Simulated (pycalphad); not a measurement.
All values are pycalphad results on the COST 507 light-alloy database (1999) (1 atm), not direct measurements. The data set is of 1999 and partly superseded.

Molar enthalpy of Sn-7.289Al (wt.%) in equilibrium (SER reference):

```csv
T (K),H (kJ/mol),phases
1600,48.53,liquid
1525,46.34,liquid
1450,44.14,liquid
1375,41.94,liquid
1300,39.74,liquid
1225,37.55,liquid
1150,35.35,liquid
1075,33.15,liquid
1000,30.96,liquid
925,28.76,liquid
850,26.57,liquid
800,25.13,liquid
775,24.41,liquid
700,19.59,liquid + fcc
625,15.93,liquid + fcc
550,12.98,liquid + fcc
500,5.83,bct (Sn) + fcc
475,5.05,bct (Sn) + fcc
400,2.81,bct (Sn) + fcc
```

Cooling from 775 K to 500 K, across the freezing range, releases 18.6 kJ/mol, or 195 J/g. The slope is 29 J/(mol K) in the liquid and 31 J/(mol K) just below the solidus, where it includes any heat of precipitation. Liquidus 769 K, solidus 502 K. Changes were sought between steps of 25 K, so a narrower field can be missed.
